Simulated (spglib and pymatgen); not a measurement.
**Ba₂Tb₂Co₄O₁₁ structure problem**

```yaml
crystal:
  lattice:
    - [3.92113, 0.00000, 0.00000]
    - [0.00000, 7.68920, 0.00000]
    - [0.00000, 0.00000, 7.86511]
  atoms:
    - { symbol: Ba, position: [0.50000, 0.00000, 0.75050] }
    - { symbol: Ba, position: [0.50000, 0.00000, 0.24950] }
    - { symbol: Tb, position: [0.50000, 0.50000, 0.27200] }
    - { symbol: Tb, position: [0.50000, 0.50000, 0.72800] }
    - { symbol: Co, position: [0.00000, 0.26000, 0.00000] }
    - { symbol: Co, position: [0.00000, 0.74000, 0.00000] }
    - { symbol: Co, position: [0.00000, 0.74600, 0.50000] }
    - { symbol: Co, position: [0.00000, 0.25400, 0.50000] }
    - { symbol: O, position: [0.00000, 0.30290, 0.77050] }
    - { symbol: O, position: [0.00000, 0.69710, 0.22950] }
    - { symbol: O, position: [0.00000, 0.69710, 0.77050] }
    - { symbol: O, position: [0.00000, 0.30290, 0.22950] }
    - { symbol: O, position: [0.50000, 0.27800, 0.50000] }
    - { symbol: O, position: [0.50000, 0.72200, 0.50000] }
    - { symbol: O, position: [0.50000, 0.31570, 0.00000] }
    - { symbol: O, position: [0.50000, 0.68430, 0.00000] }
    - { symbol: O, position: [0.00000, 0.00000, 0.00000] }
    - { symbol: O, position: [0.00000, 0.50000, 0.50000] }
    - { symbol: O, position: [0.00000, 0.00000, 0.50000] }
```

### Question
Give the reciprocal lattice vectors (with 2π) and the volume of the Brillouin zone.

### Answer
rows in 1/Å:
```
1.6024  0.0000  0.0000
0.0000  0.8171  0.0000
0.0000  0.0000  0.7989
```

Zone volume 1.046 Å⁻³.

### Question
Reduce the Γ-centred 12×6×6 Monkhorst–Pack mesh by symmetry and time reversal: how many points are left?

### Answer
112 of 432.

Structure: Materials Project mp-22456, relaxed with DFT. Worked out with spglib and pymatgen to 0.01 Å.
